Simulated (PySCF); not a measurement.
Gas-phase reaction: Ti(OH)4 + 3 HOCl ⇌ TiCl3OH + 2 H2O + 2 HO2

Energies from PySCF, thermal terms from the rigid-rotor harmonic-oscillator model, ideal gas at 1 bar. † marks an energy on the PBE0/def2-TZVP geometry and frequencies; other levels use their own. CCSD(T) freezes the core. 6-31G* has spherical d functions here. Open shells (unrestricted): HO2 (multiplicity 2); the rest are closed-shell singlets. B3LYP is the form with VWN-RPA correlation. Ti(OH)4, TiCl3OH: computed as isolated molecules; such fragments, hydroxides, amides, oligomers or adducts are transient or little studied in the gas. CCSD(T) isn't extrapolated to the basis-set limit. The harmonic model lacks anharmonicity and excited electronic states, which grow with temperature; levels with a mode under 35 cm⁻¹ are left out. Soft modes under 120 cm⁻¹ make the harmonic entropy rough for TiCl3OH. Warning, large T1 diagnostic: Ti(OH)4, TiCl3OH (CCSD(T)/def2-SVP†). Warning, point group unlike the PBE0 one: TiCl3OH (HF/6-31G*).

| level | ΔE electronic, kJ | ΔH°(298 K), kJ | ΔS°(298 K), J/K | ΔG°(2500 K), kJ |
|---|---|---|---|---|
| B3LYP/6-31G* | 119 | 117 | 146 | -199 |
| B3LYP/def2-TZVP† | 120 | 118 | 145 | -193 |
| BLYP/def2-TZVP† | 120 | 119 | 145 | -193 |
| CCSD(T)/def2-SVP† | 84 | 83 | 145 | -229 |
| HF/6-31G* | 25 | 25 | 143 | -283 |
| HF/def2-TZVP† | -1 | -3 | 145 | -314 |
| M06-2X/def2-TZVP† | 162 | 160 | 145 | -152 |
| PBE0/def2-QZVP† | 108 | 107 | 145 | -205 |
| PBE0/def2-TZVP | 107 | 106 | 145 | -206 |
| r2SCAN/def2-TZVP† | 98 | 96 | 145 | -215 |
| ωB97M-V/def2-TZVP† | 144 | 143 | 145 | -169 |
ΔH° is lowest at HF/def2-TZVP† and highest at M06-2X/def2-TZVP†. No reference value is set beside these.
